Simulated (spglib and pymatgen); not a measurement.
Tb2Ti2S2O5 in I4/mmm

Space group I4/mmm (No. 139); a = b = 3.8050 Å, c = 23.0526 Å, α = β = γ = 90.00°

```tsv
atom	site	symmetry	x	y	z
Tb	4e	4mm	0.0000	0.0000	0.1666
Ti	4e	4mm	0.0000	0.0000	0.4213
S	4e	4mm	0.0000	0.0000	0.2949
O	8g	2mm.	0.0000	0.5000	0.0994
O	2b	4/mmm	0.0000	0.0000	0.5000
```

Problem. Expand the sites to the full conventional cell.

Solution. 22 atoms, in fractional coordinates:

```json
[
 {"atom": "Tb", "x": "0.0000", "y": "0.0000", "z": "0.1667"},
 {"atom": "Tb", "x": "0.0000", "y": "0.0000", "z": "0.8333"},
 {"atom": "Tb", "x": "0.5000", "y": "0.5000", "z": "0.3333"},
 {"atom": "Tb", "x": "0.5000", "y": "0.5000", "z": "0.6667"},
 {"atom": "Ti", "x": "0.0000", "y": "0.0000", "z": "0.4213"},
 {"atom": "Ti", "x": "0.0000", "y": "0.0000", "z": "0.5787"},
 {"atom": "Ti", "x": "0.5000", "y": "0.5000", "z": "0.0787"},
 {"atom": "Ti", "x": "0.5000", "y": "0.5000", "z": "0.9213"},
 {"atom": "S", "x": "0.0000", "y": "0.0000", "z": "0.2949"},
 {"atom": "S", "x": "0.0000", "y": "0.0000", "z": "0.7051"},
 {"atom": "S", "x": "0.5000", "y": "0.5000", "z": "0.2051"},
 {"atom": "S", "x": "0.5000", "y": "0.5000", "z": "0.7949"},
 {"atom": "O", "x": "0.0000", "y": "0.5000", "z": "0.0994"},
 {"atom": "O", "x": "0.0000", "y": "0.5000", "z": "0.4006"},
 {"atom": "O", "x": "0.0000", "y": "0.5000", "z": "0.5994"},
 {"atom": "O", "x": "0.0000", "y": "0.5000", "z": "0.9006"},
 {"atom": "O", "x": "0.5000", "y": "0.0000", "z": "0.0994"},
 {"atom": "O", "x": "0.5000", "y": "0.0000", "z": "0.4006"},
 {"atom": "O", "x": "0.5000", "y": "0.0000", "z": "0.5994"},
 {"atom": "O", "x": "0.5000", "y": "0.0000", "z": "0.9006"},
 {"atom": "O", "x": "0.0000", "y": "0.0000", "z": "0.5000"},
 {"atom": "O", "x": "0.5000", "y": "0.5000", "z": "0.0000"}
]
```

Coordinates from mp-10960 of the Materials Project (computed, not measured). (spglib and pymatgen; tolerance 0.01 Å.)
